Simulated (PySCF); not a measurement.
Gas-phase reaction: HCl + CH2Cl2 → CH3Cl + 2 Cl

Computed with PySCF and rigid-rotor harmonic-oscillator thermochemistry at 1 bar. 'Table' is the NASA 1993 thermochemical table (part measured, part estimated). † marks an energy on the PBE0/def2-TZVP geometry and frequencies. CCSD(T) freezes the core. Open shells (unrestricted): Cl (multiplicity 2); the rest are closed-shell singlets. Spin-orbit splitting is ignored; it lowers the true energy and changes the entropy of Cl. CCSD(T) isn't extrapolated to the basis-set limit.

PBE0/def2-QZVP† gives ΔH°(298 K) = 351.5 kJ.

Question: What does CCSD(T)/def2-SVP† give, and where does the table lie?

Answer: CCSD(T)/def2-SVP†: 293.2 kJ. Table: 348.3 kJ.
